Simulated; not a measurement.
# ZnSeO3 (Pnma): excitons and absorption by GW and BSE

How strongly are electron and hole bound in ZnSeO3 (Pnma), and what does that do to ε₂?

Method: G0W0 and the Bethe-Salpeter equation on r2SCAN, plane waves, PAW.

## 1. Starting point

It takes space group Pnma (No. 62, orthorhombic). Conventional cell: a = 6.004 Å, b = 7.810 Å, c = 5.136 Å, α = 90.00°, β = 90.00°, γ = 90.00°. Nearest to Zn lie 6 O at 2.03 to 2.34 Å. Se has 3 O at 1.72 to 1.73 Å nearest. Nearest to O lie 1 Se at 1.73 Å and 2 Zn at 2.03 to 2.34 Å. O has 1 Se at 1.72 Å and 2 Zn at 2.21 Å nearest. Farther neighbours and most contacts between anions are not listed.

The cell is the Materials Project's (PBE, PBE+U or r2SCAN) relaxed one; the ions were relaxed with r2SCAN.

## 2. The shift of the conduction bands

G0W0 replaces the xc potential by the self-energy, built once from these orbitals. Only a window of levels is corrected, while the sums run over the empty bands that the input names. This step takes hard PAW files.

This step: G0W0 on r2SCAN, plane waves, PAW.

File input.yaml:

```yaml
crystal:
  lattice:
    - [6.004009, 0.0, 0.0]
    - [0.0, 7.810489, 0.0]
    - [0.0, 0.0, 5.135797]
  atoms:
    - { symbol: Zn, position: [0.0, 0.5, 0.5] }
    - { symbol: Zn, position: [0.5, 0.5, 0.0] }
    - { symbol: Zn, position: [0.5, 0.0, 0.0] }
    - { symbol: Zn, position: [0.0, 0.0, 0.5] }
    - { symbol: Se, position: [0.9617710496, 0.75, 0.0127346654] }
    - { symbol: Se, position: [0.5382289504, 0.25, 0.5127346654] }
    - { symbol: Se, position: [0.4617710496, 0.75, 0.4872653346] }
    - { symbol: Se, position: [0.0382289504, 0.25, 0.9872653346] }
    - { symbol: O, position: [0.1956463275, 0.4206104718, 0.875477039] }
    - { symbol: O, position: [0.3043536725, 0.5793895282, 0.375477039] }
    - { symbol: O, position: [0.6956463275, 0.0793895282, 0.624522961] }
    - { symbol: O, position: [0.8043536725, 0.9206104718, 0.124522961] }
    - { symbol: O, position: [0.8043536725, 0.5793895282, 0.124522961] }
    - { symbol: O, position: [0.6956463275, 0.4206104718, 0.624522961] }
    - { symbol: O, position: [0.3043536725, 0.9206104718, 0.375477039] }
    - { symbol: O, position: [0.1956463275, 0.0793895282, 0.875477039] }
    - { symbol: O, position: [0.0773988991, 0.25, 0.3192540354] }
    - { symbol: O, position: [0.4226011009, 0.75, 0.8192540354] }
    - { symbol: O, position: [0.5773988991, 0.25, 0.1807459646] }
    - { symbol: O, position: [0.9226011009, 0.75, 0.6807459646] }
kpoints:
  mp_grid: { grid: [4, 2, 4] }
hamiltonian:
  xc: r2scan
  pseudopotentials: { kind: paw, source: dft }
scf:
  occupations: { method: fixed }
gw:
  n_empty_bands: 1546
  ecut_chi: 200.0
  qp_bands: [v4, c4]
  qp_kpoints: band_edges
  screening: { model: contour_deformation }
```

Started as:

```bash
> dft run input.yaml --threads 16 --pin off --max-ram 82944MiB --backend cuda --events-out ev --progress --plain --runs-dir out --devices 1 --max-vram 78GiB
```

Numbers of over 12 decimals in the logs are rounded to 6 here.

The program printed:

```text
GPUs: using 1 of 1 available (devices: 1).
Engine: dft, aarch64-unknown-linux-gnu
Pseudopotentials: kind: paw
Pseudopotential: Zn, paw, valence charge 20, recommended cutoff 660 eV (normal), Zn.paw
Pseudopotential: Se, paw, valence charge 16, recommended cutoff 820 eV (meta_gga), Se.paw
Pseudopotential: O, paw, valence charge 6, recommended cutoff 1050 eV (meta_gga), O.paw
Functional definition: r2SCAN
  parameter k0 = 0.174
  parameter k1 = 0.065
  parameter a1 = 4.9479
  exchange = r2scan_x(k0 = k0, k1 = k1, a1 = a1)
  correlation = r2scan_c
concurrent solve slots: 9 of 16 are kept, ahead of what memory takes: no pass of the eigensolver takes more rounds on 9
[...]
Crystal: 20 atoms, lattice volume = 240.839 Å³
Basis set: ecut = 1050 eV, 18633 PW (Γ), exchange–correlation on 320×432×288 points (64 copies of the dense FFT grid, shifted against one another)
Bands: 130, of which v1, the nominal top of the filled ones, is band 108 counted from 1 (107 counted from 0)
Symmetry: 8 space group operations
Space group: Pnma (ITA 62), of the structure as read, at distance tolerance 6.2e-5 Å
k-points: 18 of 32
Non-local potential: Zn, projectors of the file, l = 0: 3, l = 1: 3, l = 2: 3, l = 3: 1
Non-local potential: Se, projectors of the file, l = 0: 2, l = 1: 2, l = 2: 3, l = 3: 1
Non-local potential: O, projectors of the file, l = 0: 2, l = 1: 2, l = 2: 1
PAW form: soft (Blöchl's): semilocal exchange-correlation on the pseudo side does not see the compensation charge
PAW frozen core: Zn, regenerated for the run's functional (the file was generated under x = pbe(κ = 0.804, μ = 0.219515), c = pbe(β = 0.066725))
[...]
SCF iter   5: F=—  HF=-58686.015836 eV  |F-HF|=—  |Δ(HF+E_count)|=   1.50e-2  Δρ=2.71e-3  dr2=1.27e-2  dr2_τ=7.30e-3  ethr=4.31e-5  ⟨swp⟩=2.0  Hψ=4692  notcnv=0  defer=351
SCF iter   6: F=—  HF=-58686.018945 eV  |F-HF|=—  |Δ(HF+E_count)|=   3.11e-3  Δρ=9.12e-4  dr2=1.24e-3  dr2_τ=1.90e-4  ethr=5.86e-6  ⟨swp⟩=2.1  Hψ=3428  notcnv=0  defer=354
[...]
SCF iter   8: F=—  HF=-58686.018907 eV  |F-HF|=—  |Δ(HF+E_count)|=   1.04e-5  Δρ=1.36e-4  dr2=3.46e-5  dr2_τ=2.05e-5  ethr=4.62e-8  ⟨swp⟩=2.0  Hψ=3374  notcnv=0  defer=274
SCF iter   9: F=—  HF=-58686.018900 eV  |F-HF|=—  |Δ(HF+E_count)|=   6.44e-6  Δρ=2.43e-5  dr2=8.75e-7  dr2_τ=1.72e-7  ethr=1.60e-8  ⟨swp⟩=2.0  Hψ=3280  notcnv=0  defer=274
[...]
SCF 1 converged in 10 iterations: F = -58686.018901 eV  dr2 = 5.41e-8
[...]
SCF converged after 10 iterations
[...]
10   112     13.3314   -11.8970    -4.1740   -16.9380  0.8096    14.2053    14.1984  root
    11   105      7.7370   -26.2987     3.3951   -22.0559  0.7773     6.8811     6.8893  root
    11   106      7.7370   -26.2987     3.3951   -22.0559  0.7773     6.8811     6.8893  root
    11   107      7.7847   -27.1555     3.8416   -22.5185  0.7702     6.9817     6.9893  root
    11   108      7.7847   -27.1555     3.8416   -22.5185  0.7702     6.9817     6.9893  root
    11   109     12.4998   -10.9894    -4.0569   -15.8018  0.8199    13.2599    13.2553  root
    11   110     12.4998   -10.9894    -4.0569   -15.8018  0.8199    13.2599    13.2553  root
    11   111     13.0752   -12.2477    -3.9461   -17.0518  0.8092    13.9397    13.9333  root
[...]
17   109     13.0380   -11.7900    -3.9685   -16.5822  0.8124    13.8676    13.8617  root
    17   110     13.0380   -11.7900    -3.9685   -16.5822  0.8124    13.8676    13.8617  root
    17   111     13.0380   -11.7900    -3.9685   -16.5822  0.8124    13.8676    13.8617  root
    17   112     13.0380   -11.7900    -3.9685   -16.5822  0.8124    13.8676    13.8617  root
```

Run time: 6.8 min. Hardware: 1 × NVIDIA GB200 (shared by 2 runs) with 16 threads of Arm Neoverse V2, shared host; peak memory 21 GiB; 17 min of CPU time.

This step gave:

```
bands summed                                 : 1654
RPA ε∞ on this mesh (eigenvalues)            : 3.512, 3.856, 4.009
plane waves in the screening matrix          : 1541
q-points in the mesh                         : 32
G0W0 gap on the mesh                         : 5.692 eV
k of the valence top                         : 0, -0.5, 0
k of the conduction bottom                   : 0.25, 0, 0
starting gap on the mesh                     : 4.173 eV
Z at the valence top                         : 0.7823
Z at the conduction bottom                   : 0.8263
least direct G0W0 gap on the computed points : 5.967 eV
```

The gap on the mesh goes from 4.17 eV to 5.69 eV, a correction of +1.52 eV. Between the two edge states, bare exchange in place of the xc potential would open the gap by 8.55 eV, and correlation takes back 7.03 eV.

The least gap on the mesh changes by +1.519 eV and the levels at the start's least direct gap part by 1.558 eV; the latter is taken as a rigid shift (scissors) of the empty bands in the next step. The G0W0 run used hard PAW files, the next step default PAW.

## 3. The Bethe-Salpeter equation

Optical absorption needs the electron-hole interaction, solved here in a basis of vertical transitions on the mesh. The screening is rebuilt for this mesh, statically, with 391 empty bands and 150 eV, which need not match the G0W0 run that gave the shift.

This step: Bethe-Salpeter equation with static RPA screening on r2SCAN, plane waves, PAW.

Edit input.yaml of step 2 so:

```diff
@@ -27,6 +27,5 @@
 kpoints:
-  mp_grid: { grid: [4, 2, 4] }
+  mp_grid: { grid: [4, 4, 4] }
 hamiltonian:
   xc: r2scan
-  pseudopotentials: { kind: paw, source: dft }
 scf:
@@ -34,6 +33,14 @@
 gw:
-  n_empty_bands: 1546
-  ecut_chi: 200.0
-  qp_bands: [v4, c4]
-  qp_kpoints: band_edges
-  screening: { model: contour_deformation }
+  n_empty_bands: 391
+  ecut_chi: 150
+  qp_bands: [v1, c1]
+  qp_kpoints: []
+  bse:
+    transition_bands: [v24, c10]
+    qp_source: scissors
+    spin: both
+    broadening: 0.15
+    e_max: 10
+    de: 0.1
+    n_excitons: 12
+    scissors: 1.558
```

The program printed:

```text
GPUs: using 1 of 1 available (devices: 1).
[...]
Crystal: 20 atoms, lattice volume = 240.839 Å³
Basis set: ecut = 500 eV, 6087 PW (Γ), exchange–correlation on 180×240×160 points (64 copies of the dense FFT grid, shifted against one another)
Bands: 112, of which v1, the nominal top of the filled ones, is band 92 counted from 1 (91 counted from 0)
Symmetry: 8 space group operations
[...]
k-points: 27 of 64
[...]
SCF iter   1: F=—  HF=-42029.672063 eV  |F-HF|=—  |Δ(HF+E_count)|=         —  Δρ=1.46e-2  dr2=2.82e-1  dr2_τ=8.41e-1  ethr=1.77e-3  ⟨swp⟩=4.7  Hψ=10547  notcnv=0  defer=452
[...]
SCF iter   8: F=—  HF=-42029.825667 eV  |F-HF|=—  |Δ(HF+E_count)|=   4.28e-7  Δρ=1.36e-5  dr2=4.15e-7  dr2_τ=4.74e-8  ethr=1.36e-9  ⟨swp⟩=2.0  Hψ=4592  notcnv=0  defer=356
[...]
SCF 1 converged in 9 iterations: F = -42029.825667 eV  dr2 = 6.00e-8
[...]
SCF converged after 9 iterations
[...]
--- G₀W₀: static screening alone, 64 q-points, 391 empty bands' worth ---
  eigenvalues of the whole cell's RPA ε∞ on this k-mesh (on a slab, of 1 + 4πα/V) = 3.5062, 3.8534, 3.9954; static W/v taken at q = 0 is 0.266174
  bands read: the sum over 483 bands ends inside a degenerate multiplet in 19 slots, whose members it reads at an even weight; the widest, k=24: bands 481 to 484 (counted from 1) at 3/4 each
  no quasiparticle row is asked (gw.qp_kpoints: []): no self-energy is formed
--- BSE, the full Hamiltonian: transition bands 69..102 (1-based), QP source scissors Δ = 1.5580 eV, η = 0.1500 eV ---
  direct gap over the transition bands E_g = 5.9513 eV
  independent-particle ε₂ (isotropic): the first peak in photon energy that reaches 0.5 of the largest value on the photon grid stands at 7.3000 eV
  singlet: D = 15552 transitions (at most N_k N_v N_c = 64·24·12), matrices of 483.73 MB by symmetry, their asymmetry as assembled 7.04e-18
    solver: dense (15552 poles)
    ε₂ (isotropic): the first peak in photon energy that reaches 0.5 of the largest value on the photon grid stands at 5.7000 eV
    lowest excitons Ω (binding E_g − Ω): Ω1 = 5.1966 eV (0.7546 eV) Ω2 = 5.2261 eV (0.7252 eV) Ω3 = 5.2834 eV (0.6679 eV)
  triplet (exchange-off; dark — its exciton energies are the physical product): D = 15552 transitions (at most N_k N_v N_c = 64·24·12), matrices of 483.73 MB by symmetry, their asymmetry as assembled 7.12e-18
    solver: dense (15552 poles)
[...]
```

Elapsed: 62 s, on 1 × NVIDIA GB200 (shared by 2 runs) with 16 threads; peak memory 7.3 GiB; 4.7 min of CPU time.

bse_excitons_triplet.tsv:

```text
# bse excitons: channel = triplet (dark — its exciton energies are the physical product), n_excitons = 12 (ranked ascending in energy_ev)
# transition_bands = [69, 102] (1-based inclusive; [v24, c10]), kernel dimension D = 15552 (at most N_k N_v N_c = 64 x 24 x 12), memory of the matrices that symmetry leaves = 483729920 bytes
# qp_source = scissors, shift_ev = 1.558000
# broadening_ev = 0.150000
# hamiltonian = full (excitation and de-excitation coupled)
# exchange_cutoff = none
# solver = dense
# direct_gap_ev = 5.951251
# matrix_asymmetry = 7.116773e-18
# rank	energy_ev	weight_ang2	binding_ev
1	4.785977	0.000000e0	1.165273
2	4.826839	0.000000e0	1.124411
3	4.848164	0.000000e0	1.103086
4	4.887259	2.178404e1	1.063992
5	4.922149	0.000000e0	1.029102
6	4.977341	1.084892e1	0.973910
7	5.038585	0.000000e0	0.912665
8	5.084546	9.614055e-2	0.866704
9	5.149674	0.000000e0	0.801577
10	5.228249	1.228392e0	0.723002
11	5.231282	0.000000e0	0.719969
12	5.346031	9.247782e0	0.605220
```

Numbers from this step:

| Property | Result |
| --- | --- |
| RPA ε∞ on this mesh (eigenvalues) | 3.506, 3.853, 3.995 |
| lowest singlet exciton | 5.197 eV |
| binding of the lowest state below the direct gap | 0.7546 eV |
| first strong exciton (over a fiftieth of the strongest listed) | 5.302 eV |
| direct gap of the transition levels | 5.951 eV |
| transitions in the window | 15552 |
| lowest triplet exciton | 4.786 eV |
| triplet binding | 1.165 eV |

The binding is 1.7 times the screened Coulomb term of one mesh cell (0.44 eV), so it is not shown settled.

The lowest singlet stands at 5.197 eV, 0.755 eV under the least direct gap on its mesh.

Singlet. Lines of the exciton spectrum (strongest = 100):

| position (eV) | label | weight, relative |
| --- | --- | --- |
| 5.197 | binding 0.755 eV | 0.0 |
| 5.226 | binding 0.725 eV | 0.0 |
| 5.283 | binding 0.668 eV | 0.0 |
| 5.302 | binding 0.650 eV | 2.7 |
| 5.346 | binding 0.605 eV | 0.0 |
| 5.370 | binding 0.581 eV | 100 |
| 5.396 | binding 0.555 eV | 0.0 |
| 5.403 | binding 0.548 eV | 22 |
| 5.466 | binding 0.485 eV | 46 |
| 5.501 | binding 0.450 eV | 0.0 |
| 5.515 | binding 0.436 eV | 0.0 |
| 5.521 | binding 0.431 eV | 0.0 |

Labels count from the least direct gap. A state built on deeper or higher bands can be bound though it lies near or above that gap.

The ε₂ has structure finer than the step of the table below, so its rows give means over 0.5 eV, whole bins alone (the curve runs from 0 to 10 eV). Peaks (eV: height): BSE xx 5.70: 6.78; BSE yy 6.10: 5.62; BSE zz 6.20: 5.83, 7.60: 3.97; no interaction, no local fields xx 6.80: 4.42, 8.40: 3.21; no interaction, no local fields yy 7.80: 6.32.

Lorentzian half-width 0.15 eV; transition window only. Limits: finite bands, cutoff and mesh; d shell near the gap, gap tends to lie low; no spin-orbit coupling; exciton not shown settled in the k mesh. Table of ε₂ by photon energy; means over each step:

| photon energy (eV) | BSE xx | BSE yy | BSE zz | no interaction, no local fields xx | no interaction, no local fields yy | no interaction, no local fields zz |
| --- | --- | --- | --- | --- | --- | --- |
| 0.5 | 0.00395 | 0.00556 | 0.00454 | 0.00250 | 0.00393 | 0.00329 |
| 1.0 | 0.00822 | 0.0115 | 0.00940 | 0.00513 | 0.00806 | 0.00675 |
| 1.5 | 0.0132 | 0.0185 | 0.0150 | 0.00807 | 0.0126 | 0.0106 |
| 2.0 | 0.0196 | 0.0270 | 0.0219 | 0.0115 | 0.0180 | 0.0150 |
| 2.5 | 0.0282 | 0.0385 | 0.0309 | 0.0158 | 0.0245 | 0.0203 |
| 3.0 | 0.0411 | 0.0551 | 0.0438 | 0.0214 | 0.0328 | 0.0271 |
| 3.5 | 0.0625 | 0.0815 | 0.0639 | 0.0292 | 0.0442 | 0.0363 |
| 4.0 | 0.103 | 0.131 | 0.0994 | 0.0408 | 0.0607 | 0.0493 |
| 4.5 | 0.204 | 0.249 | 0.177 | 0.0597 | 0.0868 | 0.0693 |
| 5.0 | 0.645 | 0.868 | 0.477 | 0.0955 | 0.134 | 0.104 |
| 5.5 | 4.39 | 3.65 | 2.47 | 0.184 | 0.249 | 0.178 |
| 6.0 | 4.11 | 5.00 | 4.59 | 0.661 | 0.866 | 0.440 |
| 6.5 | 2.09 | 4.70 | 4.30 | 2.84 | 2.73 | 1.75 |
| 7.0 | 1.83 | 4.84 | 3.21 | 3.77 | 4.76 | 4.59 |
| 7.5 | 2.03 | 3.90 | 3.63 | 2.89 | 5.99 | 5.17 |
| 8.0 | 1.66 | 3.39 | 3.10 | 2.79 | 6.20 | 4.40 |
| 8.5 | 1.34 | 2.41 | 2.43 | 3.00 | 4.83 | 4.86 |
| 9.0 | 1.07 | 1.75 | 1.65 | 2.31 | 4.08 | 4.39 |
| 9.5 | 0.719 | 1.22 | 1.32 | 1.79 | 4.23 | 3.68 |

## 4. Results

* direct gap of the transition levels: 5.951 eV
* lowest singlet exciton: 5.197 eV (not shown settled in the k mesh)
* binding of the lowest state below the direct gap: 0.755 eV (not shown settled in the k mesh)
* first strong exciton (over a fiftieth of the strongest listed): 5.302 eV (not shown settled in the k mesh)
* lowest triplet exciton: 4.786 eV (not shown settled in the k mesh)
* BSE settings: 4×4×4 mesh, bands v24 to c10, scissors 1.558 eV, screening to 150 eV, broadening 0.15 eV
* known limits: not at the basis limit; d shell near the gap, gap tends to lie low; no spin-orbit coupling; coarse k mesh

**Reading.** The lowest singlet lies at 5.197 eV, 0.755 eV below the direct gap of 5.951 eV; it is dark (under 2 % of the strongest listed), and the first strong state is at 5.302 eV. The lowest triplet lies 411 meV below the lowest singlet, which need not be its partner. Averaged over the axes and within the window, the tallest peak of ε₂ lies at 7.3 eV without the electron-hole interaction and at 5.7 eV with it (not always the same feature), and its height goes from 5.1 to 5.3; the share of the area under ε₂ that lies below the direct gap goes from 2 % (broadening alone) to 24 %. One cell of this mesh carries a screened Coulomb term of about 0.44 eV (Madelung constant of a cube times e² over ε∞ and the supercell's size, a rough estimate for this lattice), and the binding is 1.7 times that, so this mesh alone does not show it settled. A rigid shift treats all transitions alike. In the G0W0 table the openings from the upper filled bands to the empty bands at the same k run from +1.45 to +1.78 eV (median +1.65), where the shift is +1.56 eV, so peaks stand off by such differences. Screening is static and electronic alone, with no phonons, and the spectrum holds only transitions inside the band window. The 4×2×4 mesh is coarse for this cell (its supercell is 16 Å along the shortest edge). The RPA ε∞ on it, from the r2SCAN start, is 3.51, 3.86 and 4.01; such meshes misread the long-range screening, most where the gap is narrow. A d shell, filled or nearly so, lies near the gap. One-shot GW converges very slowly in bands there, not always from below, and on a semilocal start the gap tends to come out low; starts rich in exact exchange can overshoot instead. The many-body steps are scalar-relativistic: spin-orbit coupling is not in them.

[Paths, hosts, dates, memory and timing lines, banners, echoed tables and standing remarks are left out of the program output.]

[Logs are printed without paths, hosts, clocks, repeated set-up lines and the standing remarks that a program may print on its own settings, such as how far it seeks lower states.]

[Runs of the session that timed out or met a known fault of the program may be left out.]

[Cells called generated may have been cut or substituted from an entry of the Crystallography Open Database or the Materials Project.]

[Hosts, paths, dates, database ids (printed as entryN), source tags and the programs' standing remarks are cut or masked in the printed files.]
